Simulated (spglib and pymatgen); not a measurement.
Pr(ErS$_{2}$)$_{3}$ in P2₁/m

```cif
data_Er6Pr2S12
_chemical_formula_sum 'Pr2 Er6 S12'
_space_group_name_H-M_alt 'P21/m'
_space_group_IT_number 11
_space_group_name_Hall '-P 2yb'
_cell_length_a 11.00860
_cell_length_b 3.96170
_cell_length_c 11.27061
_cell_angle_alpha 90.000
_cell_angle_beta 108.865
_cell_angle_gamma 90.000
loop_
_atom_site_label
_atom_site_type_symbol
_atom_site_symmetry_multiplicity
_atom_site_Wyckoff_symbol
_atom_site_fract_x
_atom_site_fract_y
_atom_site_fract_z
_atom_site_occupancy
Pr1 Pr 2 e 0.54980 0.75000 0.19560 1
Er1 Er 2 e 0.17920 0.75000 0.00180 1
Er2 Er 2 e 0.05770 0.25000 0.66700 1
Er3 Er 2 e 0.33830 0.25000 0.41240 1
S1 S 2 e 0.02250 0.25000 0.88850 1
S2 S 2 e 0.30140 0.75000 0.25140 1
S3 S 2 e 0.10580 0.25000 0.44180 1
S4 S 2 e 0.58160 0.25000 0.40760 1
S5 S 2 e 0.76750 0.25000 0.22880 1
S6 S 2 e 0.38010 0.25000 0.03660 1
```

Task: Do the factor-group analysis of the Γ-point phonons.

Result: Point group 2/m, 20 atoms in the primitive cell, 60 modes. Γ = 20Ag + 10Bg + 10Au + 20Bu. Acoustic: Au + 2Bu. IR active: 9Au + 18Bu. Raman active: 20Ag + 10Bg. Silent: none. (Labels as in phonopy's character tables, standard setting.)

The structure is the DFT-relaxed one (GGA, GGA+U or r2SCAN) of Materials Project entry mp-1105696. Analysis: spglib and pymatgen, 0.01 Å.
